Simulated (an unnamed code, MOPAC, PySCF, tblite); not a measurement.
Dissociation curve of SH (anion, charge -1), singlet.

Computed with: GFN2-xTB, 300 K electronic temperature (tblite); AM1, restricted, heats of formation (MOPAC); UHF/LANL2DZ = unrestricted Hartree-Fock/LANL2DZ, with its core potentials past Ne (PySCF); MRCISD+Q = FIC MRCISD+Q on CASSCF(8,5)/aug-cc-pVQZ, frozen core run with the unnamed code.

Energies relative to the lowest point of each curve near equilibrium, in mEh; the last columns give the difference from MRCISD+Q:

```
R / Å  GFN2-xTB    AM1  UHF/LANL2DZ  MRCISD+Q  GFN2-xTB − MRCISD+Q  AM1 − MRCISD+Q  UHF/LANL2DZ − MRCISD+Q
-----  --------  -----  -----------  --------  -------------------  --------------  ----------------------
1.01       92.3   47.0        116.7     101.6                 -9.3           -54.7                    15.1
1.08       46.3   23.6         66.1      54.9                 -8.6           -31.3                    11.2
1.16       17.6    8.4         30.1      22.9                 -5.3           -14.5                     7.2
1.22        6.5    2.5         14.0       9.4                 -2.8            -6.8                     4.7
1.26        2.5    0.5          7.2       4.1                 -1.5            -3.5                     3.2
1.28        1.3    0.0          4.8       2.3                 -1.0            -2.3                     2.4
1.35        0.0    0.2          0.2       0.0                  0.0             0.2                     0.2
1.40        1.2    2.1          0.0       1.2                  0.0             0.9                    -1.2
1.42        2.1    3.2          0.5       2.2                 -0.1             1.0                    -1.7
1.47        5.0    6.7          2.8       5.6                 -0.7             1.0                    -2.9
1.56       11.9   15.6         10.0      14.5                 -2.6             1.1                    -4.5
1.66       21.3   29.2         20.9      26.6                 -5.4             2.5                    -5.8
1.79       34.4   51.1         37.4      43.6                 -9.2             7.5                    -6.2
2.03       58.8   97.0         60.9      73.0                -14.2            24.0                   -12.1
2.25       79.0  136.8         72.3      94.9                -16.0            41.9                   -22.6
2.46       94.1  170.3         78.5     110.9                -16.8            59.4                   -32.4
2.75      106.5  207.8         83.0     126.1                -19.6            81.6                   -43.1
3.00      111.9  231.7         85.0     134.3                -22.4            97.4                   -49.3
3.34      115.0  254.5         86.3     140.6                -25.5           113.9                   -54.3
3.66          —  268.5         86.8     143.5                    —           125.0                   -56.6
4.03          —  279.0         87.1     145.1                    —           133.9                   -57.9
4.74          —  290.0         87.3     146.1                    —           143.9                   -58.8
5.33          —  294.9         87.4     146.4                    —           148.5                   -59.0
```

GFN2-xTB is furthest from MRCISD+Q at 3.34 (-25.5 mEh, below); its mean absolute difference over the points is 8.5 mEh.

AM1 is furthest from MRCISD+Q at 5.33 (148.5 mEh, above); its mean absolute difference over the points is 47.7 mEh.

UHF/LANL2DZ is furthest from MRCISD+Q at 5.33 (-59.0 mEh, below); its mean absolute difference over the points is 22.3 mEh.

Dashes: no converged value, or the column stops at the first point that the program doubted or that broke a chosen test of continuity, which isn't proof of a fault.

Where the anion isn't bound against loss of the electron, the finite basis alone holds it. The restricted form behind AM1 keeps the bonding electrons paired and can't separate into open-shell fragments. The unrestricted determinant behind UHF/LANL2DZ is spin-contaminated at 2.03 to 5.33 Å (<S²> up to 1.0, against 0.00 for a pure singlet).
